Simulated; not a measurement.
DFT, PBE, plane waves, the program's default PAW files: fcc Al, atoms displaced (Al108), 108 atoms. Basis and mesh were picked for this test and aren't claimed converged.

Input for the program:
```yaml
crystal:
  lattice:
    - [12.15, 0.0, 0.0]
    - [0.0, 12.15, 0.0]
    - [0.0, 0.0, 12.15]
  atoms:
    - { symbol: Al, position: [0.000543, 0.999467, 0.001576] }
    - { symbol: Al, position: [0.998518, 0.168639, 0.170836] }
    - { symbol: Al, position: [0.164583, 0.995536, 0.165967] }
    - { symbol: Al, position: [0.164427, 0.166513, 0.998894] }
    - { symbol: Al, position: [0.997874, 0.001453, 0.331257] }
    - { symbol: Al, position: [0.003452, 0.165956, 0.497778] }
    - { symbol: Al, position: [0.164186, 0.999834, 0.500406] }
... (98 lines of coordinates left out) ...
    - { symbol: Al, position: [0.668682, 0.835873, 0.829089] }
    - { symbol: Al, position: [0.83103, 0.672375, 0.834007] }
    - { symbol: Al, position: [0.831387, 0.835889, 0.668852] }
kpoints:
  mp_grid: { grid: [2, 2, 2] }
hamiltonian:
  xc: pbe
  pseudopotentials: { kind: paw }
scf:
  occupations: { method: fermi_dirac, width: 0.1 }
output:
  forces: true
```

The program reports k-points after symmetry: 8, bands at the start: 270, electrons: 324, plane waves at Γ: 35033, cutoff (eV): 420, FFT grid: 90×90×90, symmetry operations: 1.

Machine: one whole node, Arm Neoverse V2, 96 cores on 1 socket, no SMT, 1 L3 cache group.

Wall times, medians of two to five repeats, each run alone on the node (launch to exit). Unless noted, each process is bound to its own block of adjacent cores. Build: release build for Arm (Neoverse V2), one process with threads. Other compilers and libraries give other times. Scratch files lie in a memory file system.

Started as
```bash
OMP_NUM_THREADS=88 DFT_TIMINGS=1 dft run --backend cpu --threads 88 --max-ram 200GiB --events-out run.ndjson --runs-dir run.runs --progress --plain run.yaml
```
(88 threads, --kpoint-pools auto (default)) it takes 5.6 s and 6 SCF iterations.

What happens to the run time with 32 threads, --kpoint-pools 1?

About 9.9 s (3 runs within 1 %): 1.8× as long, on 32 cores in place of 88, so 0.65× the core-time. The largest move is in band solves (diag): 3.8 s to 7.1 s. Applications of H to a band go from 29486 to 29491. Change in the result: energy under 0.001 meV/atom, forces (largest component) under 0.001 meV/Å.
